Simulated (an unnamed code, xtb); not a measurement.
Series formyl-X, proton added: substituent effects on one reactive site. All species are isolated molecules in the gas phase. One relaxed conformer stands for each flexible species; it need not be the lowest. The site is fixed along the series; a substituent can offer a better one. Strings in code marks are SMILES.

Quantity: proton affinity at 298 K, in eV. The restricted reference of `C=CC=O` is unstable towards unrestricted orbitals. Thermal and zero-point terms are GFN2-xTB rigid-rotor harmonic values (xtb).

A: X = borono, proton added: `[H]/[O+]=C\B(O)O`
B: X = silyl, proton added: `C(=[O+]/[H])/[SiH3]`
C: X = methylthio, proton added: `[H]/[O+]=C/SC` (C–S–C–O torsion 0°)
D: X = vinyl, proton added: `[H]/[O+]=C/C=C` (C–C–C–O torsion 180°)
E: X = dimethylamino, proton added: `CN(/C=[O+]/[H])C` (C–N–C–O torsion 0°)

Task: Order them by proton affinity at 298 K (lowest first) at the level frozen-core CCSD(T)/cc-pVTZ // TPSSh-D3(BJ)/def2-TZVP (unnamed code).

Result: A (7.63 eV), B (8.10 eV), D (8.43 eV), C (8.48 eV), E (9.35 eV)
